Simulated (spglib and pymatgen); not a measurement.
The cell below is in an arbitrary setting: basis, origin, orientation and order of atoms are not standard.

```
NaScTl2F6
1.0
    4.37572     8.75144     4.37572
    4.37572     0.00000     4.37572
    0.00000    -4.37572    -4.37572
F Na Sc Tl
6 1 1 2
Cartesian
  3.93719   1.00620   3.15336
  6.27259   3.34161   3.15336
  3.93719   3.34161   0.81795
  3.93719   5.67702   3.15336
  1.60178  -1.03411  -1.22236
  3.93719  -1.03411   1.11305
  3.93719   3.34161   3.15336
  8.31291   7.71733   7.52908
  1.74933   1.15375   0.96550
  6.12505   5.52947   5.34122
```

Q: Determine the space group and list the independent atoms.

A: Cubic, point group m-3m, Pearson symbol cF40; the primitive cell holds 10 atoms. Sites, in one of the equivalent choices of origin:

Space group Fm-3m (No. 225); a = 8.751 Å, b = 8.751 Å, c = 8.751 Å, α = 90.00°, β = 90.00°, γ = 90.00°

```json
[
 {"atom": "Na", "site": "4b", "symmetry": "m-3m", "x": "0.5000", "y": "0.5000", "z": "0.5000"},
 {"atom": "Sc", "site": "4a", "symmetry": "m-3m", "x": "0.0000", "y": "0.0000", "z": "0.0000"},
 {"atom": "Tl", "site": "8c", "symmetry": "-43m", "x": "0.2500", "y": "0.2500", "z": "0.2500"},
 {"atom": "F", "site": "24e", "symmetry": "4m.m", "x": "0.0000", "y": "0.0000", "z": "0.2331"}
]
```

Structure: Materials Project mp-1205541, relaxed with DFT. Worked out with spglib and pymatgen to 0.01 Å.
